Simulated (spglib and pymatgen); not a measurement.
```cif
data_Pt4Sn4Zn6
_chemical_formula_sum 'Zn6 Sn4 Pt4'
_space_group_name_H-M_alt 'P63/mmc'
_space_group_IT_number 194
_space_group_name_Hall '-P 6c 2c'
_cell_length_a 4.33999
_cell_length_b 4.33999
_cell_length_c 15.61044
_cell_angle_alpha 90.000
_cell_angle_beta 90.000
_cell_angle_gamma 120.000
loop_
_atom_site_label
_atom_site_type_symbol
_atom_site_symmetry_multiplicity
_atom_site_Wyckoff_symbol
_atom_site_fract_x
_atom_site_fract_y
_atom_site_fract_z
_atom_site_occupancy
Zn1 Zn 4 e 0.00000 0.00000 0.16900 1
Zn2 Zn 2 d 0.66667 0.33333 0.25000 1
Sn1 Sn 4 f 0.33333 0.66667 0.07277 1
Pt1 Pt 2 a 0.00000 0.00000 0.00000 1
Pt2 Pt 2 c 0.33333 0.66667 0.25000 1
```

Q: Decompose the zone-centre vibrations into irreducible representations and say which are IR or Raman active.

A: Point group 6/mmm, 14 atoms in the primitive cell, 42 modes. Γ = 2A1g + 4B1g + 2E1g + 4E2g + 5A2u + 3B2u + 5E1u + 3E2u. Acoustic: A2u + E1u. IR active: 4A2u + 4E1u. Raman active: 2A1g + 2E1g + 4E2g. Silent: 4B1g + 3B2u + 3E2u. (Labels as in phonopy's character tables, standard setting.)

Q: Can this crystal be polar, piezoelectric or chiral, and how many independent tensor components has it?

A: 
| Item | Result |
|---|---|
| Point group | 6/mmm |
| Centre of inversion | yes |
| Chiral (Sohncke) group | no |
| Spontaneous polarisation | forbidden |
| Dielectric tensor | 2 independent; non-zero ε11, ε22, ε33 |
| Piezoelectric tensor | all zero |
| Elastic tensor | 5 independent; non-zero C11, C12, C13, C22, C23, C33, C44, C55, C66 |

(Cartesian frame: a along x, b in the xy plane; Voigt indices.)

Structure: Materials Project mp-1207463, relaxed with DFT. (spglib and pymatgen; tolerance 0.01 Å.)
